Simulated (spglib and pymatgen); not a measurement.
# Ta2NiO6 in P4₂/mnm

Space group P4₂/mnm (No. 136); a = 4.7301 Å, b = 4.7301 Å, c = 9.0947 Å, α = 90.00°, β = 90.00°, γ = 90.00°

```json
[
 {"atom": "Ta", "site": "4e", "symmetry": "2.mm", "x": "0.0000", "y": "0.0000", "z": "0.3312"},
 {"atom": "Ni", "site": "2a", "symmetry": "m.mm", "x": "0.0000", "y": "0.0000", "z": "0.0000"},
 {"atom": "O", "site": "4f", "symmetry": "m.2m", "x": "0.3089", "y": "0.3089", "z": "0.0000"},
 {"atom": "O", "site": "8j", "symmetry": "..m", "x": "0.2976", "y": "0.2976", "z": "0.3266"}
]
```

Problem. Expand the sites to the full conventional cell.

Solution. 18 atoms, in fractional coordinates:

```
atom       x       y       z
----  ------  ------  ------
Ta    0.0000  0.0000  0.3312
Ta    0.0000  0.0000  0.6688
Ta    0.5000  0.5000  0.1688
Ta    0.5000  0.5000  0.8312
Ni    0.0000  0.0000  0.0000
Ni    0.5000  0.5000  0.5000
O     0.1911  0.8089  0.5000
O     0.3089  0.3089  0.0000
O     0.6911  0.6911  0.0000
O     0.8089  0.1911  0.5000
O     0.2024  0.7976  0.1734
O     0.2024  0.7976  0.8266
O     0.2976  0.2976  0.3266
O     0.2976  0.2976  0.6734
O     0.7024  0.7024  0.3266
O     0.7024  0.7024  0.6734
O     0.7976  0.2024  0.1734
O     0.7976  0.2024  0.8266
```

Structure: Materials Project mp-32308, relaxed with DFT. Analysis: spglib and pymatgen, 0.01 Å.
